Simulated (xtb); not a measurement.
AlCl$_{2}$, charge +1, singlet, geometry from GFN2-xTB of the parent state (such geometries of metal compounds can be far from the true shape) (a state made from the parent by changing its charge); GFN2-xTB in xtb.

xtb was given this input:
```
$ xtb mol.xyz --gfn 2 --chrg 1 --uhf 0 --json

# file mol.xyz
3

Al     0.42790656    -0.01574826     0.46996358
Cl     1.19006944     0.33144322    -1.40132717
Cl    -1.51729210    -0.31940043     1.04194326
```

Task: What does xtb print? Leave out banner, timings and long lists.

Result: 
```
   ID    Z sym.   atoms
    1   13 Al     1
    2   17 Cl     2, 3

           -------------------------------------------------
          |                Calculation Setup                |
           -------------------------------------------------

           -------------------------------------------------
          |                 G F N 2 - x T B                 |
           -------------------------------------------------

          ...................................................
          :                      SETUP                      :
          :.................................................:
          :  # basis functions                  30          :
          :  # atomic orbitals                  27          :
          :  # shells                            9          :
          :  # electrons                        16          :
          :  max. iterations                   250          :
          :  Hamiltonian                  GFN2-xTB          :
          :  restarted?                      false          :
          :  GBSA solvation                  false          :
          :  PC potential                    false          :
          :  electronic temp.          300.0000000     K    :
          :  accuracy                    1.0000000          :
          :  -> integral cutoff          0.2500000E+02      :
          :  -> integral neglect         0.1000000E-07      :
          :  -> SCF convergence          0.1000000E-05 Eh   :
          :  -> wf. convergence          0.1000000E-03 e    :
          :  Broyden damping             0.4000000          :
          :  net charge                          1          :
          :  unpaired electrons                  0          :
          ...................................................

 iter      E             dE          RMSdq      gap      omega  full diag
   1     -9.7490682 -0.974907E+01  0.325E+01    2.86       0.0  T
   2     -9.8096105 -0.605423E-01  0.160E+01    1.71       1.0  T
   3     -9.8110635 -0.145305E-02  0.529E+00    2.03       1.0  T
   4     -9.8113384 -0.274911E-03  0.104E+00    1.96       1.0  T
   5     -9.8115050 -0.166513E-03  0.752E-01    2.09       1.0  T
   6     -9.8120199 -0.514946E-03  0.401E-01    2.03       1.0  T
   7     -9.8120808 -0.609370E-04  0.175E-01    2.01       1.0  T
   8     -9.8121350 -0.541279E-04  0.783E-02    2.03       1.0  T
   9     -9.8121408 -0.580176E-05  0.281E-02    2.04       2.1  T
  10     -9.8121414 -0.625519E-06  0.391E-03    2.04      14.7  T
  11     -9.8121414 -0.258416E-08  0.338E-03    2.04      17.1  T
  12     -9.8121414 -0.100624E-07  0.109E-03    2.04      52.9  T
  13     -9.8121414 -0.102281E-08  0.157E-04    2.04     368.0  T
  14     -9.8121414 -0.136033E-10  0.563E-05    2.04    1026.2  T

   *** convergence criteria satisfied after 14 iterations ***

         :::::::::::::::::::::::::::::::::::::::::::::::::::::
         ::                     SUMMARY                     ::
         :::::::::::::::::::::::::::::::::::::::::::::::::::::
         :: total energy              -9.791715485152 Eh    ::
         :: gradient norm              0.070099829057 Eh/a0 ::
         :: HOMO-LUMO gap              2.038848586662 eV    ::
         ::.................................................::
         :: SCC energy                -9.812141434130 Eh    ::
         :: -> isotropic ES            0.143481085578 Eh    ::
         :: -> anisotropic ES         -0.010952657158 Eh    ::
         :: -> anisotropic XC         -0.013171743126 Eh    ::
         :: -> dispersion             -0.001812946320 Eh    ::
         :: repulsion energy           0.020425948978 Eh    ::
         :: add. restraining           0.000000000000 Eh    ::
         :: total charge               1.000000000000 e     ::
         :::::::::::::::::::::::::::::::::::::::::::::::::::::

           -------------------------------------------------
          |                Property Printout                |
           -------------------------------------------------

    * Orbital Energies and Occupations

         #    Occupation            Energy/Eh            Energy/eV
      -------------------------------------------------------------
         1        2.0000           -1.2623622             -34.3506
         2        2.0000           -1.2595628             -34.2744
         3        2.0000           -0.7568217             -20.5942
         4        2.0000           -0.6934226             -18.8690
         5        2.0000           -0.6899880             -18.7755
         6        2.0000           -0.6877759             -18.7153
         7        2.0000           -0.6786024             -18.4657
         8        2.0000           -0.6730801             -18.3154 (HOMO)
         9                         -0.5981538             -16.2766 (LUMO)
        10                         -0.4758740             -12.9492
        11                         -0.4335270             -11.7969
        12                         -0.3972047             -10.8085
        13                         -0.3325011              -9.0478
        14                         -0.2879758              -7.8362
        15                         -0.2829886              -7.7005
        16                         -0.2190535              -5.9608
        17                         -0.2173732              -5.9150
        18                         -0.2141497              -5.8273
        19                         -0.2141414              -5.8271
       ...                                ...                  ...
        27                          0.7072909              19.2464
      -------------------------------------------------------------
                  HL-Gap            0.0749263 Eh            2.0388 eV
             Fermi-level           -0.6356169 Eh          -17.2960 eV

     #   Z          covCN         q      C6AA      α(0)
     1  13 Al       1.537     0.581   188.347    33.794
     2  17 Cl       0.769     0.210    92.971    14.749
     3  17 Cl       0.769     0.210    92.971    14.749

 Mol. C6AA /au·bohr⁶  :       1040.917145
 Mol. C8AA /au·bohr⁸  :      63964.512409
 Mol. α(0) /au        :         63.292711

Wiberg/Mayer (AO) data.
largest (>0.10) Wiberg bond orders for each atom

 ---------------------------------------------------------------------------
     #   Z sym  total        # sym  WBO       # sym  WBO       # sym  WBO
 ---------------------------------------------------------------------------
     1  13 Al   3.317 --     2 Cl   1.659     3 Cl   1.659
     2  17 Cl   1.854 --     1 Al   1.659     3 Cl   0.196
     3  17 Cl   1.854 --     1 Al   1.659     2 Cl   0.196
 ---------------------------------------------------------------------------

Topologies differ in total number of bonds
Writing topology from bond orders to xtbtopo.mol

molecular dipole:
                 x           y           z       tot (Debye)
 q only:        0.340      -0.013       0.374
   full:        0.305      -0.011       0.335       1.152
molecular quadrupole (traceless):
                xx          xy          yy          xz          yz          zz
 q only:        1.713       0.966      -2.792      -3.021      -0.918       1.079
  q+dip:        3.773       2.040      -6.294      -5.914      -1.974       2.521
   full:        2.183       1.119      -3.741      -2.910      -1.109       1.558

           -------------------------------------------------
          | TOTAL ENERGY               -9.791715485152 Eh   |
          | GRADIENT NORM               0.070099829057 Eh/α |
          | HOMO-LUMO GAP               2.038848586662 eV   |
           -------------------------------------------------

normal termination of xtb
```
